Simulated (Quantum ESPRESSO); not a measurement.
Cs$_{2}$InBiBr$_{6}$, space group Fm-3m (No. 225):

```yaml
crystal:
  lattice:
    - [0.00000, 5.97530, 5.97530]
    - [5.97530, 0.00000, 5.97530]
    - [5.97530, 5.97530, 0.00000]
  atoms:
    - { symbol: Cs, position: [0.75000, 0.75000, 0.75000] }
    - { symbol: Cs, position: [0.25000, 0.25000, 0.25000] }
    - { symbol: In, position: [0.50000, 0.50000, 0.50000] }
    - { symbol: Bi, position: [0.00000, 0.00000, 0.00000] }
    - { symbol: Br, position: [0.75846, 0.24154, 0.24154] }
    - { symbol: Br, position: [0.24154, 0.75846, 0.75846] }
    - { symbol: Br, position: [0.24154, 0.75846, 0.24154] }
    - { symbol: Br, position: [0.75846, 0.24154, 0.75846] }
    - { symbol: Br, position: [0.24154, 0.24154, 0.75846] }
    - { symbol: Br, position: [0.75846, 0.75846, 0.24154] }
```
Geometry: a computed entry of the Materials Project; it was not checked against measured cells. It is Cs2InBiBr6 in Fm-3m; whether this form has been observed was not checked. Stability against distortions was not tested.

```
site  Wyckoff letter  site symmetry
----  --------------  -------------
Cs                 c           -43m
In                 b           m-3m
Bi                 a           m-3m
Br                 e            4mm
```

Cores are frozen. Against all-electron runs on small test molecules, this scheme's |Vzz| missed by −5 % on Br.

Question: Where does symmetry force the field gradient to vanish or to be axial, and what does the PAW reconstruction of the field gradient on a scalar-relativistic PBE ground state (a modified build of Quantum ESPRESSO, JTH datasets) give?

Answer: 
| site | by symmetry | Vzz (a.u.) | η_Q |
|---|---|---|---|
| Cs | vanishes (cubic site) | 0 | – |
| In | vanishes (cubic site) | 0 | – |
| Bi | vanishes (cubic site) | 0 | – |
| Br | axial, η = 0 (an axis of order 3 or more) | 2.596 | 0.00 |
